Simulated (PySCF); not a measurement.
Gas-phase reaction: SiS + 2 SiO₂ = SO + 3 SiO

Computed with PySCF (xtb for GFN2) and rigid-rotor harmonic-oscillator thermochemistry at 1 bar. 'Table' is the NASA 1993 thermochemical table (part measured, part estimated). After a fit of one offset per element over all species, the range-separated, M06-2X, PBE0/def2-QZVP and CCSD(T)/def2-TZVPP enthalpies, where run, lie to one side of the table for SiO₂ (+35 kJ/mol): a fault of the table's entry, another state or a shared error of the levels is possible; this was not checked at source. † marks an energy on the PBE0/def2-TZVP geometry and frequencies; other levels use their own. Open shells (unrestricted): SO (multiplicity 3); the rest are closed-shell singlets. GFN2 has no spin-polarisation term. For this reaction the table lies outside the span of B3LYP, CCSD(T), M06-2X, MP2, PBE0, r2SCAN, ωB97M-V, ωB97X-V in their largest bases here; which side is off was not settled. The table's entry may be an old estimate for SiS, SiO₂, SO, SiO (not checked at source).

GFN2-xTB gives ΔH°(298 K) = 573.7 kJ.

**Question.** What does BLYP/def2-TZVP† give, and where does the table lie?

**Answer.** BLYP/def2-TZVP†: 127.9 kJ. Table: 208.7 kJ.
